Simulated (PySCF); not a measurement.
Gas-phase reaction: Ge₂H₆ + N₂H₂ ⇌ 2 GeH₄ + 2 N

Method: PySCF energies plus ideal-gas RRHO corrections (1 bar). † marks an energy on the PBE0/def2-TZVP geometry and frequencies. MP2 and CCSD(T) freeze the core. Open shells (unrestricted): N (multiplicity 4); the rest are closed-shell singlets. Ge: all electrons, no relativistic terms. MP2 isn't extrapolated to the basis-set limit; its ΔH°(298 K) is 676.9 kJ in def2-SVP and 743.3 kJ in def2-TZVPP. CCSD(T) isn't extrapolated to the basis-set limit; its ΔH°(298 K) is 646.9 kJ in def2-SVP and 703.2 kJ in def2-TZVPP. The harmonic model lacks anharmonicity and excited electronic states, which grow with temperature; levels with a mode under 35 cm⁻¹ are left out. Internal rotation in Ge₂H₆ is treated as a harmonic vibration of one conformer, which makes the entropy rough.

ΔH° and ΔS° at 298 K: CCSD(T)/def2-SVP† 647 kJ, 223 J/K; CCSD(T)/def2-TZVPP† 703 kJ, 223 J/K; MP2/def2-SVP† 677 kJ, 223 J/K; MP2/def2-TZVPP† 743 kJ, 223 J/K; PBE/def2-TZVP† 852 kJ, 223 J/K.

Problem. With the heat capacities included, give log10 K (1 bar) at 600, 800, 1000, 1600, 1800 K from CCSD(T)/def2-SVP†, CCSD(T)/def2-TZVPP†, MP2/def2-SVP†, MP2/def2-TZVPP†, PBE/def2-TZVP†.

Solution. 
```
T (K)  CCSD(T)/def2-SVP†  CCSD(T)/def2-TZVPP†  MP2/def2-SVP†  MP2/def2-TZVPP†  PBE/def2-TZVP†
-----  -----------------  -------------------  -------------  ---------------  --------------
600                -44.5                -49.4          -47.2            -52.9           -62.4
800                -30.4                -34.1          -32.3            -36.7           -43.8
1000               -21.9                -24.8          -23.4            -26.9           -32.6
1600                -9.1                -10.9          -10.1            -12.2           -15.8
1800                -6.7                 -8.4           -7.6             -9.5           -12.7
```
